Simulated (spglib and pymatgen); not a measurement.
Simulated powder pattern, Cu Kα, λ = 1.54184 Å (kinematic, ideal powder, no thermal factors, no anomalous dispersion; the 14 strongest lines at most, above 1 %, up to 2θ = 90°):

```tsv
2θ (°)	I/Imax (%)
13.21	28
14.93	77
16.66	35
17.04	37
17.85	57
20.56	47
21.54	38
24.07	37
26.60	32
27.02	100
27.19	32
29.26	38
29.42	57
29.54	59
```

Question: To which candidate does the pattern belong?
A. K3V(SO5)2, P2₁ (No. 4), a = 7.5345 Å, b = 7.3952 Å, c = 10.2328 Å, α = γ = 90.00°, β = 103.74°
B. KVPO5, P2₁2₁2₁ (No. 19), a = 7.4724 Å, b = 7.7535 Å, c = 8.5429 Å, α = β = γ = 90.00°
C. K3V(SO)2, P2₁/c (No. 14), a = 10.7064 Å, b = 7.3983 Å, c = 11.8292 Å, α = γ = 90.00°, β = 121.83°
D. KV3(SeO6)2, P6₃ (No. 173), a = b = 7.1586 Å, c = 11.9322 Å, α = β = 90.00°, γ = 120.00°

Answer: A, K3V(SO5)2, P2₁ (No. 4), a = 7.5345 Å, b = 7.3952 Å, c = 10.2328 Å, α = γ = 90.00°, β = 103.74°

Other candidates: K3V(SO)2, DFT-relaxed, Materials Project mp-560426; KVPO5, DFT-relaxed, Materials Project mp-559431; KV3(SeO6)2, DFT-relaxed, Materials Project mp-541520.

The structure is the DFT-relaxed one (GGA, GGA+U or r2SCAN) of Materials Project entry mp-976313. By spglib and pymatgen, symprec 0.01 Å.
